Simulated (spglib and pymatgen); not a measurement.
## LiMg₃ in Imm2

Space group Imm2 (No. 44); a = 3.139 Å, b = 10.114 Å, c = 5.455 Å, α = β = γ = 90.00°

```
atom  site  symmetry       x       y       z
----  ----  --------  ------  ------  ------
Li      2b       mm2  0.5000  0.0000  0.1684
Mg      2a       mm2  0.0000  0.0000  0.6645
Mg      4d       m..  0.0000  0.2491  0.0002
```

Problem. List all atoms of the conventional cell.

Solution. 8 atoms, in fractional coordinates:

```tsv
atom	x	y	z
Li	0.0000	0.5000	0.6684
Li	0.5000	0.0000	0.1684
Mg	0.0000	0.0000	0.6645
Mg	0.5000	0.5000	0.1645
Mg	0.0000	0.2491	0.0002
Mg	0.0000	0.7509	0.0002
Mg	0.5000	0.2509	0.5002
Mg	0.5000	0.7491	0.5002
```

The structure is the DFT-relaxed one (GGA, GGA+U or r2SCAN) of Materials Project entry mp-1094596. (spglib and pymatgen; tolerance 0.01 Å.)
